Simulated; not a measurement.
Rows from a G0W0 calculation on Al2GaSb3 (zincblende [001] superlattice) (G0W0 on LDA, plane waves, PAW; PAW set soft_1; 4×4×2 mesh, 357 empty bands, screening to 60 eV, PAW set soft_1 files), in eV. Spin-orbit coupling is left out.

| row | k | band | start | Σx | Σc at the solution | Vxc |
| --- | --- | --- | --- | --- | --- | --- |
| A | Γ | c2 | 7.797 | -7.186 | -3.473 | -11.057 |
| B | (0.000, 0.000, -0.500) | c2 | 7.924 | -6.458 | -3.525 | -10.319 |
| C | (0.000, 0.000, -0.500) | v1 | 6.596 | -14.890 | 1.072 | -13.853 |
| D | (0.000, 0.000, -0.500) | c1 | 7.702 | -6.616 | -3.490 | -10.461 |
| E | Γ | c1 | 7.681 | -9.917 | -3.333 | -14.025 |
| F | Γ | v1 | 6.825 | -14.556 | 0.691 | -13.954 |

Q: Give the quasiparticle energies and the shift of each level.

The quasiparticle equation reads E = start + Σx + Σc(E) − Vxc.

```
row  E (eV)  shift (eV)
  A   8.195      +0.398
  B   8.259      +0.335
  C   6.631      +0.035
  D   8.057      +0.355
  E   8.456      +0.775
  F   6.915      +0.090
```

The gap over the computed points goes from 0.86 eV to 1.14 eV.

Limits: not at the basis limit; no spin-orbit coupling; coarse k mesh.

Cost of the run (G0W0, LDA, Al2GaSb3, 12 atoms, k-mesh 4×4×2, cutoff 420 eV, 357 empty bands, screening cutoff 60 eV, contour deformation): 54 s of wall time on 1 × NVIDIA H100 80GB HBM3 (shared by up to 6 runs) with 3 threads of AMD EPYC 7R13 (Zen 3), shared host.

[Paths, hosts, dates, memory and timing lines, banners, echoed tables and standing remarks are left out of the program output.]

[Logs are printed without paths, hosts, clocks, repeated set-up lines and the standing remarks that a program may print on its own settings, such as how far it seeks lower states.]

[Runs of the session that timed out or met a known fault of the program may be left out.]

[Cells called generated may have been cut or substituted from an entry of the Crystallography Open Database or the Materials Project.]

[Hosts, paths, dates, database ids (printed as entryN), source tags and the programs' standing remarks are cut or masked in the printed files.]
